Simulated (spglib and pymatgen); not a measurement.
```cif
data_CuGa3Ho2
_chemical_formula_sum 'Ho2 Ga3 Cu1'
_space_group_name_H-M_alt 'P3m1'
_space_group_IT_number 156
_space_group_name_Hall 'P 3 -2"'
_cell_length_a 4.32205
_cell_length_b 4.32205
_cell_length_c 7.15951
_cell_angle_alpha 90.000
_cell_angle_beta 90.000
_cell_angle_gamma 120.000
loop_
_atom_site_label
_atom_site_type_symbol
_atom_site_symmetry_multiplicity
_atom_site_Wyckoff_symbol
_atom_site_fract_x
_atom_site_fract_y
_atom_site_fract_z
_atom_site_occupancy
Ho1 Ho 1 b 0.33333 0.66667 0.73049 1
Ho2 Ho 1 b 0.33333 0.66667 0.26186 1
Ga1 Ga 1 c 0.66667 0.33333 0.47781 1
Ga2 Ga 1 c 0.66667 0.33333 0.04455 1
Ga3 Ga 1 a 0.00000 0.00000 0.94968 1
Cu1 Cu 1 a 0.00000 0.00000 0.53562 1
```

Task: Decompose the zone-centre vibrations into irreducible representations and say which are IR or Raman active.

Result: Point group 3m, 6 atoms in the primitive cell, 18 modes. Γ = 6A1 + 6E. Acoustic: A1 + E. IR active: 5A1 + 5E. Raman active: 5A1 + 5E. Silent: none. (Labels as in phonopy's character tables, standard setting.)

Task: Which tensor components does the point group allow?

Result: 
* **Point group**: 3m
* **Centre of inversion**: no
* **Chiral (Sohncke) group**: no
* **Spontaneous polarisation**: allowed, components z
* **Dielectric tensor**: 2 independent; non-zero ε11, ε22, ε33
* **Piezoelectric tensor**: 4 independent; non-zero d15, d16, d21, d22, d24, d31, d32, d33
* **Elastic tensor**: 6 independent; non-zero C11, C12, C13, C14, C22, C23, C24, C33, C44, C55, C56, C66

(Cartesian frame: a along x, b in the xy plane; Voigt indices.)

Structure: Materials Project mp-1224004, relaxed with DFT. (spglib and pymatgen; tolerance 0.01 Å.)
